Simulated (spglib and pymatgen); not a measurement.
## Pr$_{2}$CdAu$_{2}$ in P4/mbm

```cif
data_Au4Cd2Pr4
_chemical_formula_sum 'Pr4 Cd2 Au4'
_space_group_name_H-M_alt 'P4/mbm'
_space_group_IT_number 127
_space_group_name_Hall '-P 4 2ab'
_cell_length_a 8.06335
_cell_length_b 8.06335
_cell_length_c 3.96745
_cell_angle_alpha 90.000
_cell_angle_beta 90.000
_cell_angle_gamma 90.000
loop_
_atom_site_label
_atom_site_type_symbol
_atom_site_symmetry_multiplicity
_atom_site_Wyckoff_symbol
_atom_site_fract_x
_atom_site_fract_y
_atom_site_fract_z
_atom_site_occupancy
Pr1 Pr 4 h 0.17216 0.32784 0.50000 1
Cd1 Cd 2 a 0.00000 0.00000 0.00000 1
Au1 Au 4 g 0.37188 0.12812 0.00000 1
```

Question: How many optical modes are there at Γ, of which symmetry, and which show in IR and Raman spectra?

Answer: Point group 4/mmm, 10 atoms in the primitive cell, 30 modes. Γ = 2A1g + 2A2g + 2B1g + 2B2g + 2Eg + A1u + 3A2u + 2B1u + 6Eu. Acoustic: A2u + Eu. IR active: 2A2u + 5Eu. Raman active: 2A1g + 2B1g + 2B2g + 2Eg. Silent: 2A2g + A1u + 2B1u. (Labels as in phonopy's character tables, standard setting.)

Coordinates from mp-1206565 of the Materials Project (computed, not measured). Analysis: spglib and pymatgen, 0.01 Å.
